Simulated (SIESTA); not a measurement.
## SIESTA run on Be₅Pt (P1, 6 atoms in the cell): self-consistent single point

Method of the run: GGA PBEsol, numerical atomic orbitals DZP, PseudoDojo PBEsol standard norm-conserving potentials (rewritten from UPF to PSML) (SIESTA).

The input file:

```
# files in the folder: Be.psml Pt.psml (PseudoDojo PBEsol standard)
SystemName  Be5Pt
SystemLabel be5pt

NumberOfAtoms                6
NumberOfSpecies              2
%block ChemicalSpeciesLabel
  1 4 Be
  2 78 Pt
%endblock ChemicalSpeciesLabel
LatticeConstant              1.0 Ang
%block LatticeVectors
     0.000000000    2.981300000    2.981300000
     2.981300000    0.000000000    2.981300000
     2.981300000    2.981300000    0.000000000
%endblock LatticeVectors
AtomicCoordinatesFormat      Ang
%block AtomicCoordinatesAndAtomicSpecies
     1.527653896    1.500121590    1.559491198  1
     2.183471326    2.260537931    3.720531223  1
     2.252396000    3.678065586    2.175162443  1
     3.774340707    3.740657979    3.685351883  1
     3.715895301    2.211844358    2.279010066  1
    -0.037901267    0.024625538   -0.003693831  2
%endblock AtomicCoordinatesAndAtomicSpecies

XC.functional                GGA
XC.authors                   PBEsol
PAO.BasisSize                DZP
PAO.EnergyShift              0.01 Ry
PAO.Polarization.NonPerturbative true
MeshCutoff                   350 Ry
%block kgrid.MonkhorstPack
    5   0   0  0.0
    0   5   0  0.0
    0   0   5  0.0
%endblock kgrid.MonkhorstPack
OccupationFunction           FD
ElectronicTemperature        1578.21 K

MaxSCFIterations             150
SCF.Mixer.Method             Broyden
SCF.Mixer.Weight             0.1
SCF.Mixer.History            8
SCF.DM.Tolerance             1.0E-05
Diag.ParallelOverK           true
WriteForces                  true
Charge.Mulliken              end
```

The program printed (abridged):

```
reinit: Reading from file input.fdf

reinit: System Name: Be5Pt
reinit: System Label: be5pt

coor:   Atomic-coordinates input format  =     Cartesian coordinates
coor:                                          (in Angstroms)

siesta: Atomic coordinates (Bohr) and species
siesta:      2.88685   2.83482   2.94701  1        1
siesta:      4.12616   4.27180   7.03079  1        2
siesta:      4.25641   6.95054   4.11046  1        3
siesta:      7.13247   7.06882   6.96431  1        4
siesta:      7.02202   4.17978   4.30670  1        5
siesta:     -0.07162   0.04654  -0.00698  2        6

siesta: System type = bulk

initatomlists: Number of atoms, orbitals, and projectors:      6    49    72

siesta: ******************** Simulation parameters ****************************
redata: Spin configuration                          = none
redata: Time-Reversal Symmetry                      = T
redata: Number of Atomic Species                    =        2
redata: Mesh Cutoff                                 =   350.0000 Ry
redata: Net charge of the system                    =     0.0000 |e|
redata: Min. number of SCF Iter                     =        0
redata: Max. number of SCF Iter                     =      150
redata: SCF convergence failure will abort job
redata: SCF mix quantity                            = Hamiltonian
redata: Mix DM or H after convergence               =   F
redata: Recompute H after scf cycle                 =   F
redata: Mix DM in first SCF step                    =   T
redata: No kicks to SCF
redata: DM Mixing Weight for Kicks                  =     0.5000
redata: Require Harris convergence for SCF          =   F
redata: Harris energy tolerance for SCF             =     0.000100 eV
redata: Require DM convergence for SCF              =   T
redata: DM tolerance for SCF                        =     0.000010
redata: Require EDM convergence for SCF             =   F
   [... lines left out ...]
diag: Parallel distribution                         =     1 x     1
diag: Used triangular part                          = Lower
diag: Absolute tolerance                            =  0.100E-15
diag: Orthogonalization factor                      =  0.100E-05
diag: Memory factor                                 =  1.0000

superc: Internal auxiliary supercell:     7 x     7 x     7  =     343
superc: Number of atoms, orbitals, and projectors:   2058  16807  24696

                        Single-point calculation

superc: Internal auxiliary supercell:     7 x     7 x     7  =     343
superc: Number of atoms, orbitals, and projectors:   2058  16807  24696

outcell: Unit cell vectors (Ang):
        0.000000    2.981300    2.981300
        2.981300    0.000000    2.981300
        2.981300    2.981300    0.000000

outcell: Cell vector modules (Ang)   :    4.216195    4.216195    4.216195
outcell: Cell angles (23,13,12) (deg):     60.0000     60.0000     60.0000
outcell: Cell volume (Ang**3)        :     52.9965
new_DM -- step:     1
Initializing Density Matrix...

Attempting to read DM from file... Failed...
DM filled with atomic data:

InitMesh: MESH = 40 x 40 x 40 = 64000
InitMesh: Mesh cutoff (required, used) =   350.000   373.140 Ry

stepf: Fermi-Dirac step function
        iscf     Eharris(eV)        E_KS(eV)     FreeEng(eV)     dDmax    Ef(eV) dHmax(eV)
   scf:    1    -4982.215066    -5327.609492    -5327.619580  8.347130 -8.123160 59.703039
   scf:    2    -5474.782018    -5412.371642    -5412.375220  5.522222 -9.718872 30.285377
   scf:    3    -5449.310977    -5440.878121    -5440.903653  2.886581-10.993452  1.327417
   scf:    4    -5441.029902    -5440.967430    -5440.993565  0.084591-11.030241  1.184030
   scf:    5    -5441.071457    -5441.043527    -5441.065435  0.125559-11.024303  0.528238
   scf:    6    -5441.050609    -5441.051349    -5441.072248  0.037875-10.998417  0.151404
   [... 9 lines left out ...]
   scf:   16    -5441.052791    -5441.052791    -5441.073139  0.000016-11.011483  0.000561
   scf:   17    -5441.052790    -5441.052791    -5441.073139  0.000013-11.011501  0.000464
   scf:   18    -5441.052790    -5441.052790    -5441.073139  0.000011-11.011517  0.000390
   scf:   19    -5441.052790    -5441.052790    -5441.073139  0.000011-11.011531  0.000327
   scf:   20    -5441.052789    -5441.052790    -5441.073139  0.000009-11.011543  0.000275
SCF Convergence by DM+H criterion
max |DM_out - DM_in|         :     0.0000087948
max |H_out - H_in|      (eV) :     0.0002752245
SCF cycle converged after 20 iterations

Using DM_out to compute the final energy and forces

siesta: E_KS(eV) =            -5441.0528

siesta: E_KS - E_eggbox =     -5441.0528

siesta: Atomic forces (eV/Ang):
     1   -0.263442   -0.004154   -0.448482
     2    0.526594    0.309047    0.103240
     3   -0.065442    0.513934    0.576520
     4   -0.962334   -0.237062    0.216007
     5    0.192667   -0.102305   -0.283497
     6    0.549876   -0.455153   -0.120101
   Tot   -0.022082    0.024309    0.043688
   Max    0.962334
   Res    0.403847    sqrt( Sum f_i^2 / 3N )
   Max    0.962334    constrained

Stress tensor Voigt[x,y,z,yz,xz,xy] (kbar):       35.56       35.36       36.47       -5.77        0.13        1.20
(Free)E + p*V (eV/cell)    -5442.2573
Target enthalpy (eV/cell)    -5441.0731

siesta: Program's energy decomposition (eV):
siesta: Ebs     =     -2038.178574
siesta: Eions   =      6391.304104
siesta: Ena     =       847.129132
siesta: Ekin    =      2184.060038
siesta: Enl     =     -1166.321145
siesta: Eso     =         0.000000
siesta: Edftu   =         0.000000
siesta: DEna    =        47.006482
siesta: DUscf   =         7.162034
siesta: DUext   =         0.000000
siesta: Ex      =      -903.620293
siesta: Ec      =       -65.164933
siesta: Exc     =      -968.785227
siesta: Eharris =     -5441.052789
siesta: Etot    =     -5441.052790
siesta: FreeEng =     -5441.073139

siesta: Atomic forces (eV/Ang):
siesta:      1   -0.263442   -0.004154   -0.448482
siesta:      2    0.526594    0.309047    0.103240
siesta:      3   -0.065442    0.513934    0.576520
siesta:      4   -0.962334   -0.237062    0.216007
siesta:      5    0.192667   -0.102305   -0.283497
siesta:      6    0.549876   -0.455153   -0.120101
siesta: ----------------------------------------
siesta:    Tot   -0.022082    0.024309    0.043688

siesta: Stress tensor (static) (eV/Ang**3):
siesta:     0.022195    0.000749    0.000080
siesta:     0.000749    0.022073   -0.003600
siesta:     0.000080   -0.003600    0.022766

   [... lines left out ...]
siesta: Cell volume =         52.996481 Ang**3
   [... lines left out ...]
siesta:                Solid            Molecule  Units
siesta:          -0.00024336         -0.00025074  Ry/Bohr**3
siesta:          -0.02234431         -0.02302205  eV/Ang**3
siesta:         -35.79953534        -36.88539037  kBar

mulliken: Atomic and Orbital Populations:

Species: Be
Atom  Qatom  Qorb
               1s      2s      2s      2py     2pz     2px
   1  3.823   2.011   0.242  -0.045   0.541   0.539   0.535
   2  4.280   2.006   0.349  -0.053   0.648   0.668   0.662
   3  4.280   2.006   0.362  -0.063   0.657   0.662   0.656
   4  4.287   2.006   0.352  -0.051   0.658   0.658   0.665
   5  4.283   2.007   0.367  -0.066   0.666   0.642   0.667

Species: Pt
Atom  Qatom  Qorb
               5s      6s      6s      5py     5pz     5px     6py     6pz
               6px     5dxy    5dyz    5dz2    5dxz    5dx2-y2 5dxy    5dyz
               5dz2    5dxz    5dx2-y2
   6 17.048   1.921  -0.189   0.331   2.003   2.003   2.003   0.199   0.201
              0.205   1.660   1.665   1.639   1.663   1.643   0.010   0.015

              0.036   0.009   0.032

mulliken: Qtot =       38.000

Mulliken Atomic Populations:
Atom #   charge [q] valence [e]  Species
     1     0.177175    3.822825  Be
     2    -0.279572    4.279572  Be
     3    -0.279707    4.279707  Be
     4    -0.287390    4.287390  Be
     5    -0.282592    4.282592  Be
     6     0.952085   17.047915  Pt
 Total     0.000000
```

The run converged in 20 iterations.

The starting cell comes from a database of computed structures (which also holds hypothetical and non-ambient phases and stackings), without a prior relaxation at this level. Its atoms were displaced at random from the sites of space group no. 216. Spin polarisation is off. Values carry the incompleteness of an atom-centred basis. With a pressure of about -4 GPa the cell is away from its equilibrium volume at this level. Forces in this geometry exceed 1 eV/Å.
